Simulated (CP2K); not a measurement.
Consider borylcyclopropane at its PBE geometry (Å).

```xyz
11

B     1.5946    0.1870    0.2088
C     0.2147    0.4713   -0.3578
C    -1.0183    0.2405    0.5540
C    -0.7509   -0.7357   -0.5234
H     1.7148   -0.6801    1.0344
H     2.5675    0.7936   -0.1445
H     0.0687    1.2523   -1.1053
H    -1.8320    0.9519    0.4232
H    -0.8222   -0.0508    1.5841
H    -1.3726   -0.7125   -1.4169
H    -0.3643   -1.7173   -0.2566
```

Method: CP2K XAS_TDP, all-electron GAPW, PBEh(45%), aug-cc-pVDZ, TDA, GW2X-corrected core level, no relativity.

Where do the C K-edge lines lie, and how strong are they?

Leading lines: C2 290.35 eV and C3 288.69 eV. The leading line of an atom is its first one with 35 % of the strongest within 2.5 eV of its lowest line over the strength cut. Core ionisation energies at this level: C2 291.33 and C3 292.14 eV.

The first six lines of each atom with a strength over 0.0015:

```
                               atom  energy (eV)  states  strength, one atom  above the computed threshold
        C2 (bonded to B, 2 C and H)       289.45       1              0.0101                              
                                          290.28       1              0.0026                              
                                          290.35       1              0.0329                              
                                          290.53       1              0.0022                              
                                          290.66       1              0.0077                              
                                          291.32       1              0.0052                              
C3 (bonded to 2 C and 2 H), 2 alike       288.69       1              0.0196                              
                                          290.21       1              0.0088                              
                                          290.59       1              0.0142                              
                                          291.02       1              0.0064                              
                                          291.34       1              0.0035                              
                                          291.84       1              0.0077
```

Lines are vertical, at one geometry, with no vibrational structure. GW2X ionisation energies and lines can be off by 1 to 2 eV either way, and a good line position may hide errors that cancel. These values hold no scalar relativity, about 0.1 eV for C 1s. Rydberg lines, and the discretised continuum above threshold, depend on the basis and the box.

Measured cost: 22 s on 2 threads of Arm Neoverse V1, shared host (CP2K, core-level spectrum, PBEh(45%), all-electron, C3H7B, 11 atoms, basis aug-cc-pVDZ).

[Banner, clock and machine lines of the logs are left out without a mark of their own.]

[Logs are printed without paths, hosts, clocks, repeated set-up lines and the standing remarks that a program may print on its own settings, such as how far it seeks lower states.]

[Hosts, paths, dates, database ids (printed as entryN), source tags and the programs' standing remarks are cut or masked in the printed files.]
